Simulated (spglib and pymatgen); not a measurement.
Space group P4₂/nmc, origin choice 1 (No. 137); a = 5.3310 Å, b = 5.3310 Å, c = 7.4712 Å, α = 90.00°, β = 90.00°, γ = 90.00°

| atom | site | symmetry | x | y | z |
|---|---|---|---|---|---|
| Sm | 2a | -4m2 | 0.0000 | 0.0000 | 0.0000 |
| B | 8g | .m. | 0.3301 | 0.0000 | 0.3488 |
| Rh | 8g | .m. | 0.0000 | 0.2485 | 0.3557 |

Task: Expand the sites to the full conventional cell.

Result: 18 atoms, in fractional coordinates:

| atom | x | y | z |
|---|---|---|---|
| Sm | 0.0000 | 0.0000 | 0.0000 |
| Sm | 0.5000 | 0.5000 | 0.5000 |
| B | 0.0000 | 0.3301 | 0.6512 |
| B | 0.0000 | 0.6699 | 0.6512 |
| B | 0.1699 | 0.5000 | 0.1512 |
| B | 0.3301 | 0.0000 | 0.3488 |
| B | 0.5000 | 0.1699 | 0.8488 |
| B | 0.5000 | 0.8301 | 0.8488 |
| B | 0.6699 | 0.0000 | 0.3488 |
| B | 0.8301 | 0.5000 | 0.1512 |
| Rh | 0.0000 | 0.2485 | 0.3557 |
| Rh | 0.0000 | 0.7515 | 0.3557 |
| Rh | 0.2485 | 0.0000 | 0.6443 |
| Rh | 0.2515 | 0.5000 | 0.8557 |
| Rh | 0.5000 | 0.2515 | 0.1443 |
| Rh | 0.5000 | 0.7485 | 0.1443 |
| Rh | 0.7485 | 0.5000 | 0.8557 |
| Rh | 0.7515 | 0.0000 | 0.6443 |

The structure is the DFT-relaxed one (GGA, GGA+U or r2SCAN) of Materials Project entry mp-978569. Analysis: spglib and pymatgen, 0.01 Å.
